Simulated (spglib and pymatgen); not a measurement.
Ce₂In₈Rh in P4/mmm

```cif
data_Ce2In8Rh
_chemical_formula_sum 'Ce2 In8 Rh1'
_space_group_name_H-M_alt 'P4/mmm'
_space_group_IT_number 123
_space_group_name_Hall '-P 4 2'
_cell_length_a 4.70507
_cell_length_b 4.70507
_cell_length_c 12.22476
_cell_angle_alpha 90.000
_cell_angle_beta 90.000
_cell_angle_gamma 90.000
loop_
_atom_site_label
_atom_site_type_symbol
_atom_site_symmetry_multiplicity
_atom_site_Wyckoff_symbol
_atom_site_fract_x
_atom_site_fract_y
_atom_site_fract_z
_atom_site_occupancy
Ce1 Ce 2 g 0.00000 0.00000 0.30752 1
In1 In 4 i 0.00000 0.50000 0.12029 1
In2 In 2 h 0.50000 0.50000 0.30694 1
In3 In 2 e 0.00000 0.50000 0.50000 1
Rh1 Rh 1 a 0.00000 0.00000 0.00000 1
```

How many optical modes are there at Γ, of which symmetry, and which show in IR and Raman spectra?

Point group 4/mmm, 11 atoms in the primitive cell, 33 modes. Γ = 3A1g + B1g + 4Eg + 5A2u + 2B2u + 7Eu. Acoustic: A2u + Eu. IR active: 4A2u + 6Eu. Raman active: 3A1g + B1g + 4Eg. Silent: 2B2u. (Labels as in phonopy's character tables, standard setting.)

Structure: Materials Project mp-1206465, relaxed with DFT. By spglib and pymatgen, symprec 0.01 Å.
